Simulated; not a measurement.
## Convergence test for LuZn (P1, 2 atoms in the cell)

```yaml
crystal:
  lattice:
    - [3.45579, 0.00000, 0.00000]
    - [0.00000, 3.45579, 0.00000]
    - [0.00000, 0.00000, 3.45579]
  atoms:
    - { symbol: Lu, position: [0.00132, 0.99956, 0.00093] }
    - { symbol: Zn, position: [0.49868, 0.50044, 0.49907] }
```

Method of the run: PBEsol, default PAW files made with PBE (plane waves).

The starting cell comes from a database of computed structures (which also holds hypothetical and non-ambient phases and stackings), without a prior relaxation at this level. Its atoms were displaced at random from the sites of space group no. 221. The program's pressure includes its estimate of the finite-basis (Pulay) stress.

Held fixed: kpoints.mp_grid.grid = 7 7 7; kpoints.mp_grid.shift = 0.5 0.5 0.5; hamiltonian.xc = pbesol; hamiltonian.pseudopotentials = {kind: paw} (the program's default PAW files); scf.occupations.method = cold; scf.occupations.width = 0.1 eV.

ΔF is the free energy per atom less that of the last row (840 eV).

The first pressure column holds the program's estimate of the finite-basis (Pulay) stress, which hides part of the cutoff error; the other is without it.

```json
[
 {"basis.ecutwfc": "170 eV", "ΔF (meV/atom)": "19409.3", "pressure (GPa)": "-4.15", "largest force (eV/Å)": "0.096", "pressure at a fixed set of plane waves (GPa)": "-535.34", "plane waves": "203", "iterations": "8"},
 {"basis.ecutwfc": "210 eV", "ΔF (meV/atom)": "5120.2", "pressure (GPa)": "-0.94", "largest force (eV/Å)": "0.037", "pressure at a fixed set of plane waves (GPa)": "-200.97", "plane waves": "257", "iterations": "9"},
 {"basis.ecutwfc": "250 eV", "ΔF (meV/atom)": "1006.7", "pressure (GPa)": "1.35", "largest force (eV/Å)": "0.057", "pressure at a fixed set of plane waves (GPa)": "-59.65", "plane waves": "365", "iterations": "9"},
 {"basis.ecutwfc": "295 eV", "ΔF (meV/atom)": "104.6", "pressure (GPa)": "-1.23", "largest force (eV/Å)": "0.038", "pressure at a fixed set of plane waves (GPa)": "-9.67", "plane waves": "461", "iterations": "8"},
 {"basis.ecutwfc": "335 eV", "ΔF (meV/atom)": "12.4", "pressure (GPa)": "-1.36", "largest force (eV/Å)": "0.038", "pressure at a fixed set of plane waves (GPa)": "-2.37", "plane waves": "587", "iterations": "7"},
 {"basis.ecutwfc": "380 eV", "ΔF (meV/atom)": "3.2", "pressure (GPa)": "-1.41", "largest force (eV/Å)": "0.038", "pressure at a fixed set of plane waves (GPa)": "-1.53", "plane waves": "739", "iterations": "8"},
 {"basis.ecutwfc": "420 eV", "ΔF (meV/atom)": "1.45", "pressure (GPa)": "-1.40", "largest force (eV/Å)": "0.038", "pressure at a fixed set of plane waves (GPa)": "-1.46", "plane waves": "799", "iterations": "8"},
 {"basis.ecutwfc": "485 eV", "ΔF (meV/atom)": "0.43", "pressure (GPa)": "-1.40", "largest force (eV/Å)": "0.038", "pressure at a fixed set of plane waves (GPa)": "-1.42", "plane waves": "1021", "iterations": "8"},
 {"basis.ecutwfc": "545 eV", "ΔF (meV/atom)": "0.22", "pressure (GPa)": "-1.40", "largest force (eV/Å)": "0.038", "pressure at a fixed set of plane waves (GPa)": "-1.41", "plane waves": "1213", "iterations": "8"},
 {"basis.ecutwfc": "630 eV", "ΔF (meV/atom)": "0.11", "pressure (GPa)": "-1.40", "largest force (eV/Å)": "0.038", "pressure at a fixed set of plane waves (GPa)": "-1.41", "plane waves": "1503", "iterations": "8"},
 {"basis.ecutwfc": "735 eV", "ΔF (meV/atom)": "0.03", "pressure (GPa)": "-1.40", "largest force (eV/Å)": "0.038", "pressure at a fixed set of plane waves (GPa)": "-1.41", "plane waves": "1863", "iterations": "7"},
 {"basis.ecutwfc": "840 eV", "ΔF (meV/atom)": "0.00", "pressure (GPa)": "-1.40", "largest force (eV/Å)": "0.038", "pressure at a fixed set of plane waves (GPa)": "-1.41", "plane waves": "2301", "iterations": "8"}
]
```

Energy within 10 meV/atom of the last row: from basis.ecutwfc = 380 eV on; the one before it is off by 12 meV/atom.

Keys are those of the program.
